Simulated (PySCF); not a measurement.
Gas-phase reaction: 3 BH₂F → BF₃ + 2 BH₃

Method: PySCF energies plus ideal-gas RRHO corrections (1 bar). † marks an energy on the PBE0/def2-TZVP geometry and frequencies; other levels use their own. All species are closed-shell singlets. BH₂F: computed as isolated molecules; such fragments, hydroxides, amides, oligomers or adducts are transient or little studied in the gas.

ωB97X-V/def2-TZVP† gives ΔH°(298 K) = -4 kJ.

### Question
What do PBE/def2-SVP, PBE0/def2-SVP†, r2SCAN/def2-TZVP† give?

### Answer
PBE/def2-SVP: 12 kJ; PBE0/def2-SVP†: -1 kJ; r2SCAN/def2-TZVP†: -8 kJ. For scale, ΔH°(298 K) is -4 kJ at this level, -5 kJ at ωB97M-V/def2-TZVP†, and runs from -33 to 49 kJ over the 20 levels computed.
